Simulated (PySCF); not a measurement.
Gas-phase reaction: SiF₄ + 4 H ⇌ SiH₄ + 4 F

Method: PySCF energies (xtb for GFN2) plus ideal-gas RRHO corrections (1 bar). The comparison is the NASA 1993 polynomial table, which mixes measured and estimated data. † marks an energy on the PBE0/def2-TZVP geometry and frequencies; other levels use their own. MP2 freezes the core. 6-31G* has spherical d functions here. Open shells (unrestricted): H (multiplicity 2), F (multiplicity 2, electronic degeneracy 6); the rest are closed-shell singlets. GFN2 has no spin-polarisation term. Spin-orbit splitting is ignored; it lowers the true energy and changes the entropy of F. B3LYP is the form with VWN-RPA correlation. MP2 isn't extrapolated to the basis-set limit; its ΔH°(298 K) is 1072.4 kJ in def2-SVP and 1202.3 kJ in def2-TZVPP. The harmonic model lacks anharmonicity and excited electronic states, which grow with temperature; levels with a mode under 35 cm⁻¹ are left out.

```
level               ΔH°(298 K), kJ  minus table  ΔG°(1600 K), kJ
------------------  --------------  -----------  ---------------
table                       1094.8            -            968.7
B3LYP/6-31G*                 991.4       -103.4            864.1
BLYP/def2-TZVP†             1050.3        -44.5            921.3
GFN2-xTB                     648.5       -446.3            537.5
MP2/def2-SVP†               1072.4        -22.4            943.4
MP2/def2-TZVPP†             1202.3        107.5           1073.4
PBE/def2-SVP                1078.5        -16.3            953.8
PBE0/def2-SVP†               971.0       -123.8            842.0
ωB97M-V/def2-TZVP†          1060.6        -34.2            931.7
```
